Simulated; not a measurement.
Singlet–triplet gaps on each state's B3LYP-D3(BJ)/def2-TZVP minimum, without zero-point energy; R- is a restricted and U- an unrestricted singlet; active spaces average both states.

Comparison levels: FIC-MRCISD+Q on SA-CASSCF(2,3)/cc-pVQZ for BF (SMILES [B]F); FIC-MRCISD+Q on SA-CASSCF(4,3)/cc-pV(Q+d)Z for CH2S (SMILES C=S); FIC-MRCISD+Q on SA-CASSCF(4,4)/cc-pVQZ for C2H2 (SMILES C#C); FIC-MRCISD+Q on SA-CASSCF(6,5)/cc-pV(Q+d)Z for PH (SMILES [PH]); FIC-MRCISD+Q on SA-CASSCF(6,6)/cc-pVQZ for CH2 (SMILES [CH2]). Frozen inner cores.

Codes: unnamed code.

**Question.** Order BF (SMILES [B]F), PH (SMILES [PH]), C2H2 (SMILES C#C), CH2S (SMILES C=S), CH2 (SMILES [CH2]) by the adiabatic gap E(singlet) − E(triplet) at the comparison level, lowest first.

**Answer.** C2H2 (SMILES C#C) (-90.0 kcal/mol), BF (SMILES [B]F) (-83.1 kcal/mol), CH2S (SMILES C=S) (-44.8 kcal/mol), CH2 (SMILES [CH2]) (9.0 kcal/mol), PH (SMILES [PH]) (21.8 kcal/mol)

Coupled-cluster runs raised doubts (unstable or contaminated determinant, T1, other roots) for PH (SMILES [PH]), CH2S (SMILES C=S), CH2 (SMILES [CH2]).
